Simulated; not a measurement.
**Optical spectrum of RbSb4F13 (I4/m) with electron-hole interaction**

Aim: the lowest excitons of RbSb4F13 (I4/m), their binding, and the absorption edge.

Main program and level: unnamed code; G0W0 and the Bethe-Salpeter equation on PBE, plane waves, PAW.

## (1) The structure

It takes space group I4/m (No. 87, tetragonal). The conventional cell has a = 9.635 Å, b = 9.635 Å, c = 6.563 Å, α = 90.00°, β = 90.00°, γ = 90.00°. Nearest to Rb lie 10 F at 2.92 to 3.28 Å. Sb has 3 F at 1.97 to 2.00 Å nearest. Nearest to F lie 4 Sb at 2.67 Å and 8 F at 2.71 Å and 2 Rb at 3.28 Å. F has 1 Sb at 2.00 Å nearest. Nearest to F lie 2 Sb at 1.97 to 2.90 Å and 1 Rb at 2.92 Å. Farther neighbours and most contacts between anions are not listed.

Geometry: measured cell, ions relaxed with PBE. The runs that relaxed it are not among those shown. Spin-orbit coupling is left out unless a step names it.

## (2) G0W0 for the gap opening

Now the one-shot GW correction: screening in the RPA, then the self-energy of the levels asked for. This step takes PAW set soft_1 files.

This step: G0W0 on PBE, plane waves, PAW; PAW set soft_1.

input.yaml

```yaml
crystal:
  lattice:
    - [-4.8175, 4.8175, 3.2815]
    - [4.8175, -4.8175, 3.2815]
    - [4.8175, 4.8175, -3.2815]
  atoms:
    - { symbol: Rb, position: [0.5, 0.5, 0.0] }
    - { symbol: Sb, position: [0.0063970689, 0.2770921314, 0.2834892002] }
    - { symbol: Sb, position: [0.2770921314, 0.9936029311, 0.2706950625] }
    - { symbol: Sb, position: [0.9936029311, 0.7229078686, 0.7165107998] }
    - { symbol: Sb, position: [0.7229078686, 0.0063970689, 0.7293049375] }
    - { symbol: F, position: [0.0, 0.0, 0.0] }
    - { symbol: F, position: [0.5614796371, 0.8766087358, 0.4380883729] }
    - { symbol: F, position: [0.8766087358, 0.4385203629, 0.3151290987] }
    - { symbol: F, position: [0.4385203629, 0.1233912642, 0.5619116271] }
    - { symbol: F, position: [0.1233912642, 0.5614796371, 0.6848709013] }
    - { symbol: F, position: [0.4300990428, 0.3344864191, 0.3207384218] }
    - { symbol: F, position: [0.3344864191, 0.0137479972, 0.9043873762] }
    - { symbol: F, position: [0.0137479972, 0.109360621, 0.6792615782] }
    - { symbol: F, position: [0.109360621, 0.4300990428, 0.0956126238] }
    - { symbol: F, position: [0.5699009572, 0.6655135809, 0.6792615782] }
    - { symbol: F, position: [0.6655135809, 0.9862520028, 0.0956126238] }
    - { symbol: F, position: [0.9862520028, 0.890639379, 0.3207384218] }
    - { symbol: F, position: [0.890639379, 0.5699009572, 0.9043873762] }
kpoints:
  mp_grid: { grid: [4, 4, 4] }
hamiltonian:
  xc: pbe
  pseudopotentials: { kind: paw, paw: { folder: soft_1 } }
scf:
  occupations: { method: fixed }
gw:
  n_empty_bands: 1025
  ecut_chi: 130.0
  qp_bands: [v4, c4]
  qp_kpoints: band_edges
  screening: { model: contour_deformation }
```

Run with:

```
$ dft run input.yaml --threads 2 --pin off --max-ram 92160MiB --backend cuda --events-out ev --progress --plain --runs-dir out --devices 1 --max-vram 13GiB
```

Numbers of over 12 decimals in the logs are rounded to 6 here.

The log of the run:

```text
GPUs: using 1 of 1 available (devices: 1).
Engine: dft, x86_64-unknown-linux-gnu
Pseudopotentials: kind: paw
Pseudopotential: Rb, paw, valence charge 9, recommended cutoff 420 eV (normal), soft_1/Rb.paw
Pseudopotential: Sb, paw, valence charge 15, recommended cutoff 420 eV (normal), soft_1/Sb.paw
Pseudopotential: F, paw, valence charge 7, recommended cutoff 420 eV (normal), soft_1/F.paw
Functional definition: PBE
  parameter kappa = 0.804
  parameter beta = 0.066725
  exchange = pbe_x(kappa = kappa, mu = beta*pi^2/3)
  correlation = pbe_c(beta = beta)
device memory: the entry about to start is reckoned to put 3.7 GiB on a device that reports 61.1 GiB free (of which the cap on the GPU budget leaves the run 13.0 GiB)
GPU FFT provider: cuFFT
GPU libraries: cuBLAS 13.8.2, cuFFT 12.4.0, cuSOLVER 12.3.4
Crystal: 18 atoms, lattice volume = 304.632 Å³
Basis set: ecut = 420 eV, 5959 PW (Γ)
Bands: 98, of which v1, the nominal top of the filled ones, is band 80 counted from 1 (79 counted from 0)
Symmetry: 8 space group operations
Space group: I4/m (ITA 87), of the structure as read, at distance tolerance 6.7e-5 Å
k-points: 14 of 64
Non-local potential: Rb, projectors of the file, l = 0: 3, l = 1: 2, l = 2: 2
Non-local potential: Sb, projectors of the file, l = 0: 2, l = 1: 2, l = 2: 2, l = 3: 1
Non-local potential: F, projectors of the file, l = 0: 2, l = 1: 2, l = 2: 1
PAW form: soft (Blöchl's): semilocal exchange-correlation on the pseudo side does not see the compensation charge
PAW one-centre angular grid: Rb, 110 points (default); XC on 64 Gauss nodes
PAW one-centre angular grid: Sb, 590 points (default); XC on 64 Gauss nodes
[...]
k-point 1: bands = [... 76 lower, 2.3593, 2.6182, 2.7208, 2.8481, 8.0117, 8.2404, 8.4630, 8.7223, ... 14 higher]
  k-point 2: bands = [... 76 lower, 2.3556, 2.5773, 2.6713, 2.8735, 8.1310, 8.1987, 8.3819, 8.4111, ... 14 higher]
  k-point 13: bands = [... 76 lower, 2.5018, 2.7293, 2.7293, 2.8096, 7.8601, 7.8801, 7.9043, 8.8310, ... 14 higher]
--- G₀W₀: contour deformation, 6 samples at zero and on the imaginary axis and 2 off it, 64 q-points, 1025 empty bands' worth ---
  eigenvalues of the whole cell's RPA ε∞ on this k-mesh (on a slab, of 1 + 4πα/V) = 2.3879, 2.6309, 2.6309; static W/v taken at q = 0 is 0.393859
  gw.qp_kpoints: band_edges: 14 of 14 stored k-points solved, in 1 pass; an edge of the gap read off the rows below is read off those points alone
    ik  band        ε_KS         Σx   Σc(E_QP)       V_xc       Z   E_QP_lin       E_QP  E_QP is
     0    77      2.3638   -31.7317     6.5567   -23.6901  0.7274     0.8302     0.8788  root
     0    78      2.5839   -24.7729     2.9683   -20.3079  0.7904     1.0585     1.0872  root
     0    79      2.8071   -25.1597     3.0390   -20.6918  0.7882     1.3530     1.3784  root
     0    80      2.8071   -25.1597     3.0390   -20.6918  0.7882     1.3530     1.3784  root
     0    81      7.9606   -12.3732    -2.8471   -16.4500  0.8220     9.2043     9.1903  root
     0    82      8.5321    -9.3406    -3.5362   -14.1405  0.8280     9.8134     9.7958  root
     0    83      8.5419   -10.0996    -3.3265   -14.6937  0.8256     9.8269     9.8095  root
     0    84      8.5419   -10.0996    -3.3265   -14.6937  0.8256     9.8269     9.8095  root
[...]
13    81      7.8601   -10.7189    -3.1253   -15.0071  0.8310     9.0350     9.0229  root
    13    82      7.8801   -10.7172    -3.0056   -14.9114  0.8269     9.0821     9.0686  root
    13    83      7.9043    -9.6015    -3.1924   -13.8677  0.8342     8.9885     8.9781  root
    13    84      8.8310   -10.5793    -3.3682   -15.2813  0.8206    10.1853    10.1647  root
[key lines of the parts left out:]
SCF converged after 11 iterations
Free energy (F): -39720.304936 eV
Fermi energy:    2.887139 eV
```

Wall time 5.2 min (1 × NVIDIA H100 80GB HBM3 (shared by 6 runs) with 2 threads of AMD EPYC 7R13 (Zen 3), shared host); peak memory 5.4 GiB; 9.1 min of CPU time.

In the SCF lines HF is the Harris–Foulkes energy and dr2 the Hartree energy of the density residual, in eV; the loop may stop once dr2 is under the threshold and the program's other checks hold. Hψ counts applications of the Hamiltonian.

This step gave:

```yaml
bands_summed: 1105
rpa_eps_infinity_on_this_mesh_eigenvalues: 2.388, 2.631, 2.631
plane_waves_in_the_screening_matrix: 999
q_points_in_the_mesh: 64
g0w0_gap_on_the_mesh: 7.321 eV
k_of_the_valence_top: 0.25, 0.25, 0.25
k_of_the_conduction_bottom: 0.25, 0.25, -0.25
starting_gap_on_the_mesh: 4.755 eV
z_at_the_valence_top: 0.7903
z_at_the_conduction_bottom: 0.8304
least_direct_g0w0_gap_on_the_computed_points: 7.347 eV
```

The gap on the mesh goes from 4.76 eV to 7.32 eV, a correction of +2.57 eV. Between the two edge states, bare exchange in place of the xc potential would open the gap by 8.53 eV, and correlation takes back 5.97 eV.

The least gap on the mesh changes by +2.566 eV and the levels at the start's least direct gap part by 2.544 eV; the latter is taken as a rigid shift (scissors) of the empty bands in the next step.

## (3) Excitons and spectrum

Light makes an electron and a hole together. The Bethe-Salpeter equation adds their screened attraction and their exchange, in a window of bands around the gap. The screening is rebuilt for this mesh, statically, with 494 empty bands and 150 eV, which need not match the G0W0 run that gave the shift.

This step: Bethe-Salpeter equation with static RPA screening on PBE, plane waves, PAW; PAW set soft_1.

input.yaml: that of step 2 with these lines changed.

```diff
@@ -32,6 +32,14 @@
 gw:
-  n_empty_bands: 1025
-  ecut_chi: 130.0
-  qp_bands: [v4, c4]
-  qp_kpoints: band_edges
-  screening: { model: contour_deformation }
+  n_empty_bands: 494
+  ecut_chi: 150
+  qp_bands: [v1, c1]
+  qp_kpoints: []
+  bse:
+    transition_bands: [v14, c10]
+    qp_source: scissors
+    spin: both
+    broadening: 0.15
+    e_max: 13
+    de: 0.1
+    n_excitons: 12
+    scissors: 2.544
```

The log of the run:

```text
GPUs: using 1 of 1 available (devices: 1).
[...]
GPU FFT provider: cuFFT
GPU libraries: cuBLAS 13.8.2, cuFFT 12.4.0, cuSOLVER 12.3.4
Crystal: 18 atoms, lattice volume = 304.632 Å³
Basis set: ecut = 420 eV, 5959 PW (Γ)
Bands: 98, of which v1, the nominal top of the filled ones, is band 80 counted from 1 (79 counted from 0)
[... 1 set-up line left out ...]
[...]
k-points: 14 of 64
[...]
GPU buffer pool allocated for 157464 grid points (all kernels)
[...]
SCF iter   1: F=—  HF=-39728.626187 eV  |F-HF|=—  |Δ(HF+E_count)|=         —  Δρ=9.62e-2  dr2=2.50e1  ethr=3.10e-3  ⟨swp⟩=4.6  Hψ=5383  notcnv=0  defer=207
[...]
SCF iter  11: F=-39720.304936 eV  HF=-39720.304936 eV  |F-HF|=2.94e-8  |Δ(HF+E_count)|=   1.18e-6  Δρ=5.07e-6  dr2=6.93e-8  ethr=6.25e-11  ⟨swp⟩=13.0  Hψ=7510  notcnv=0
SCF 1 converged in 11 iterations: F = -39720.304936 eV  dr2 = 6.93e-8
[...]
NSCF: frozen V_eff on 14 k-points
[...]
G₀W₀ screening: q 1/14
[... further progress lines ...]
BSE kernel: spin channel 1/2
BSE solve: spin channel 1/2
BSE kernel: spin channel 2/2
BSE solve: spin channel 2/2
[...]
SCF converged after 11 iterations
Free energy (F): -39720.304936 eV
[...]
Internal energy: -39720.304936 eV  (E = F + TS)
E sigma→0 (E₀):  -39720.304936 eV
Fermi energy:    2.887139 eV
[...]
--- Band table (eV; the first three rows and the last of 14) ---
  k-point 0: bands = [... 76 lower, 2.3638, 2.5839, 2.8071, 2.8071, 7.9606, 8.5321, 8.5419, 8.5419, ... 14 higher]
  k-point 1: bands = [... 76 lower, 2.3593, 2.6182, 2.7208, 2.8481, 8.0117, 8.2404, 8.4630, 8.7223, ... 14 higher]
  k-point 2: bands = [... 76 lower, 2.3556, 2.5773, 2.6713, 2.8735, 8.1310, 8.1987, 8.3819, 8.4111, ... 14 higher]
  k-point 13: bands = [... 76 lower, 2.5018, 2.7293, 2.7293, 2.8096, 7.8601, 7.8801, 7.9043, 8.8310, ... 14 higher]
--- G₀W₀: static screening alone, 64 q-points, 494 empty bands' worth ---
[...]
bands read: the sum over 574 bands ends inside a degenerate multiplet in 2 slots, whose members it reads at an even weight; the widest, k=8: bands 574 to 575 (counted from 1) at 1/2 each
  no quasiparticle row is asked (gw.qp_kpoints: []): no self-energy is formed
--- BSE, the full Hamiltonian: transition bands 67..90 (1-based), QP source scissors Δ = 2.5440 eV, η = 0.1500 eV ---
  direct gap over the transition bands E_g = 7.3475 eV
  independent-particle ε₂ (isotropic): the first peak in photon energy that reaches 0.5 of the largest value on the photon grid stands at 8.3000 eV
  singlet: D = 9052 transitions (at most N_k N_v N_c = 64·15·11), matrices of 245.65 MB by symmetry, their asymmetry as assembled 2.51e-17
    solver: dense (9052 poles)
    ε₂ (isotropic): the first peak in photon energy that reaches 0.5 of the largest value on the photon grid stands at 5.9000 eV
    lowest excitons Ω (binding E_g − Ω): Ω1 = 5.9082 eV (1.4393 eV) Ω2 = 5.9164 eV (1.4311 eV) Ω3 = 5.9164 eV (1.4311 eV)
  triplet (exchange-off; dark — its exciton energies are the physical product): D = 9052 transitions (at most N_k N_v N_c = 64·15·11), matrices of 245.65 MB by symmetry, their asymmetry as assembled 2.65e-17
    solver: dense (9052 poles)
[...]
```

It took 94 s on 1 × NVIDIA H100 80GB HBM3 (shared by 6 runs) with 2 threads; peak memory 5.4 GiB; 2.8 min of CPU time.

This step gave:

```
RPA ε∞ on this mesh (eigenvalues)                              : 2.381, 2.622, 2.622
lowest singlet exciton                                         : 5.908 eV
binding of the lowest state below the direct gap               : 1.439 eV
first strong exciton (over a fiftieth of the strongest listed) : 5.916 eV
direct gap of the transition levels                            : 7.347 eV
transitions in the window                                      : 9052
lowest triplet exciton                                         : 4.765 eV
triplet binding                                                : 2.583 eV
```

The lowest singlet stands at 5.908 eV, 1.439 eV under the least direct gap on its mesh.

Singlet. Exciton lines, with heights relative to the strongest:

```csv
position (eV),lines merged,label,"weight, relative"
5.908,1,binding 1.439 eV,0.0
5.916,2,binding 1.431 eV,100
6.062,1,binding 1.285 eV,1.5
6.072,1,binding 1.275 eV,0.0
6.077,2,binding 1.271 eV,0.0
6.179,1,binding 1.168 eV,0.0
6.440,1,binding 0.907 eV,0.0
6.476,2,binding 0.871 eV,9.1
6.502,1,binding 0.845 eV,34
```

Labels count from the least direct gap. A state built on deeper or higher bands can be bound though it lies near or above that gap.

The ε₂ has structure finer than the step of the table below, so its rows give means over 1 eV, whole bins alone (the curve runs from 0 to 13 eV). Peaks (eV: height): BSE xx=yy 5.9: 8.23; BSE zz 6.5: 5.86, 7.9: 2.32; no interaction, no local fields xx=yy 7.9: 3.43, 8.9: 3.62; no interaction, no local fields zz 8.2: 5.36.

Lorentzian half-width 0.15 eV; transition window only. Limits: finite bands, cutoff and mesh; no spin-orbit coupling. ε₂ against photon energy; means over each step:

```csv
photon energy (eV),BSE xx=yy,BSE zz,"no interaction, no local fields xx=yy","no interaction, no local fields zz"
1,0.00580,0.00350,0.00259,0.00245
2,0.0137,0.00802,0.00565,0.00534
3,0.0283,0.0155,0.00989,0.00933
4,0.0680,0.0318,0.0168,0.0158
5,0.337,0.0900,0.0305,0.0284
6,3.51,1.36,0.0683,0.0608
7,1.68,2.13,0.401,0.232
8,1.22,1.55,2.74,3.25
9,0.546,0.578,2.90,2.95
10,0.265,0.300,1.68,0.841
11,0.103,0.102,0.518,0.329
12,0.0209,0.0259,0.118,0.102
```

## (4) Results

| Quantity | Value |
| --- | --- |
| direct gap of the transition levels | 7.347 eV |
| lowest singlet exciton | 5.908 eV |
| binding of the lowest state below the direct gap | 1.439 eV |
| first strong exciton (over a fiftieth of the strongest listed) | 5.916 eV |
| lowest triplet exciton | 4.765 eV |
| BSE settings | 4×4×4 mesh, bands v14 to c10, scissors 2.544 eV, screening to 150 eV, broadening 0.15 eV |
| known limits | not at the basis limit; no spin-orbit coupling |

In words: The lowest singlet lies at 5.908 eV, 1.439 eV below the direct gap of 7.347 eV; it is dark (under 2 % of the strongest listed), and the first strong state is at 5.916 eV. The lowest triplet lies 1144 meV below the lowest singlet, which need not be its partner. Averaged over the axes and within the window, the tallest peak of ε₂ lies at 8.3 eV without the electron-hole interaction and at 5.9 eV with it (not always the same feature), and its height goes from 3.5 to 5.7; the share of the area under ε₂ that lies below the direct gap goes from 4 % (broadening alone) to 65 %. One cell of this mesh carries a screened Coulomb term of about 0.60 eV (Madelung constant of a cube times e² over ε∞ and the supercell's size, a rough estimate for this lattice), and the binding is 2.4 times that, so the term does not set it; only a second mesh can show it settled. A rigid shift treats all transitions alike. In the G0W0 table the openings from the upper filled bands to the empty bands at the same k run from +2.48 to +2.82 eV (median +2.67), where the shift is +2.54 eV, so peaks stand off by such differences. Screening is static and electronic alone, with no phonons, and the spectrum holds only transitions inside the band window. The many-body steps are scalar-relativistic: spin-orbit coupling is not in them.

[Paths, hosts, dates, memory and timing lines, banners, echoed tables and standing remarks are left out of the program output.]

[Logs are printed without paths, hosts, clocks, repeated set-up lines and the standing remarks that a program may print on its own settings, such as how far it seeks lower states.]

[Runs of the session that timed out or met a known fault of the program may be left out.]

[Cells called generated may have been cut or substituted from an entry of the Crystallography Open Database or the Materials Project.]

[Hosts, paths, dates, database ids (printed as entryN), source tags and the programs' standing remarks are cut or masked in the printed files.]
